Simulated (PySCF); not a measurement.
Gas-phase reaction: 2 GeO + 3 Cl₂ = 2 GeCl₃ + 2 O

Computed with PySCF and rigid-rotor harmonic-oscillator thermochemistry at 1 bar. † marks an energy on the PBE0/def2-TZVP geometry and frequencies; other levels use their own. MP2 and CCSD(T) freeze the core. 6-31G* has spherical d functions here. Open shells (unrestricted): GeCl₃ (multiplicity 2), O (multiplicity 3); the rest are closed-shell singlets. Spin-orbit splitting is ignored; it lowers the true energy and changes the entropy of O. B3LYP is the form with VWN-RPA correlation. Ge: all electrons, no relativistic terms. GeCl₃: computed as isolated molecules; such fragments, hydroxides, amides, oligomers or adducts are transient or little studied in the gas. MP2 isn't extrapolated to the basis-set limit. CCSD(T) isn't extrapolated to the basis-set limit. Warning, large T1 diagnostic: GeO (CCSD(T)/def2-SVP†).

| level | ΔH°(298 K), kJ |
|---|---|
| B3LYP/def2-TZVP† | [?] |
| BLYP/def2-TZVP† | 184 |
| CCSD(T)/def2-SVP† | -48 |
| HF/6-31G* | -620 |
| MP2/def2-SVP† | -16 |
| MP2/def2-TZVPP† | [?] |
| PBE/def2-SVP | [?] |
| PBE/def2-TZVP† | 139 |
| PBE0/def2-QZVP† | 0 |
| PBE0/def2-TZVP | [?] |
| ωB97M-V/def2-TZVP† | 32 |

Fill in the missing entries.


- B3LYP/def2-TZVP†, ΔH°(298 K), kJ: 69
- MP2/def2-TZVPP†, ΔH°(298 K), kJ: 67
- PBE/def2-SVP, ΔH°(298 K), kJ: 79
- PBE0/def2-TZVP, ΔH°(298 K), kJ: -18
